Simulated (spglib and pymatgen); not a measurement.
CaMnGe structure problem

A powder of CaMnGe is tetragonal.

Simulated powder pattern, Mo Kα, λ = 0.71073 Å (kinematic, ideal powder, no thermal factors, no anomalous dispersion; the 18 strongest lines at most, above 1 %, up to 2θ = 45°):

```json
[
 {"2θ (°)": "5.40", "I/Imax (%)": "78"},
 {"2θ (°)": "11.50", "I/Imax (%)": "20"},
 {"2θ (°)": "14.36", "I/Imax (%)": "18"},
 {"2θ (°)": "14.84", "I/Imax (%)": "56"},
 {"2θ (°)": "15.35", "I/Imax (%)": "24"},
 {"2θ (°)": "18.01", "I/Imax (%)": "100"},
 {"2θ (°)": "19.19", "I/Imax (%)": "9.5"},
 {"2θ (°)": "20.36", "I/Imax (%)": "55"},
 {"2θ (°)": "21.08", "I/Imax (%)": "11"},
 {"2θ (°)": "21.75", "I/Imax (%)": "17"},
 {"2θ (°)": "23.44", "I/Imax (%)": "7.0"},
 {"2θ (°)": "24.02", "I/Imax (%)": "26"},
 {"2θ (°)": "25.29", "I/Imax (%)": "24"},
 {"2θ (°)": "28.95", "I/Imax (%)": "18"},
 {"2θ (°)": "31.69", "I/Imax (%)": "21"},
 {"2θ (°)": "34.25", "I/Imax (%)": "8.9"},
 {"2θ (°)": "34.31", "I/Imax (%)": "26"},
 {"2θ (°)": "41.29", "I/Imax (%)": "7.0"}
]
```

Question: What lattice and cell parameters give these lines?

Answer: Centring P, a = b = 4.021 Å, c = 7.545 Å, α = β = γ = 90.00°. Lines: 5.40° (001), 11.50° (101), 14.36° (110), 14.84° (102), 15.35° (111), 18.01° (112), 19.19° (103), 20.36° (200), 21.08° (201), 21.75° (113), 23.44° (211), 24.02° (104), 25.29° (212), 28.95° (220), 31.69° (214), 34.25° (205), 34.31° (312), 41.29° (117). The structure behind the pattern has space group P4/nmm, origin choice 1 (No. 129); the lines alone need not fix it.

Structure: Materials Project mp-20235, relaxed with DFT. Worked out with spglib and pymatgen to 0.01 Å.
